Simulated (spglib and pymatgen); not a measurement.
Simulated powder pattern, Cu Kα1, λ = 1.54056 Å (kinematic, ideal powder, no thermal factors, no anomalous dispersion; the 14 strongest lines at most, above 1 %, up to 2θ = 90°):

| 2θ (°) | I/Imax (%) |
|---|---|
| 8.85 | 25 |
| 17.74 | 14 |
| 29.84 | 32 |
| 34.93 | 100 |
| 35.93 | 8.8 |
| 40.50 | 23 |
| 45.36 | 8.2 |
| 47.38 | 16 |
| 52.97 | 24 |
| 65.04 | 16 |
| 65.67 | 8.8 |
| 72.25 | 12 |
| 73.46 | 11 |
| 88.61 | 14 |

### Question
To which candidate does the pattern belong?
A. ZrBr, P-3m1 (No. 164), a = b = 3.4544 Å, c = 9.9889 Å, α = β = 90.00°, γ = 120.00°
B. SnBr2, P6₃/m (No. 176), a = b = 12.7477 Å, c = 4.3382 Å, α = β = 90.00°, γ = 120.00°
C. TiBr4, P2₁/c (No. 14), a = 10.4442 Å, b = 7.0065 Å, c = 10.4711 Å, α = γ = 90.00°, β = 101.77°
D. Zr3N4, Pnma (No. 62), a = 9.8018 Å, b = 3.2836 Å, c = 10.8241 Å, α = β = γ = 90.00°

### Answer
A, ZrBr, P-3m1 (No. 164), a = b = 3.4544 Å, c = 9.9889 Å, α = β = 90.00°, γ = 120.00°

Other candidates: SnBr2, DFT-relaxed, Materials Project mp-1105170; TiBr4, DFT-relaxed, Materials Project mp-27634; Zr3N4, DFT-relaxed, Materials Project mp-277.

Coordinates from mp-1066783 of the Materials Project (computed, not measured). Analysis: spglib and pymatgen, 0.01 Å.
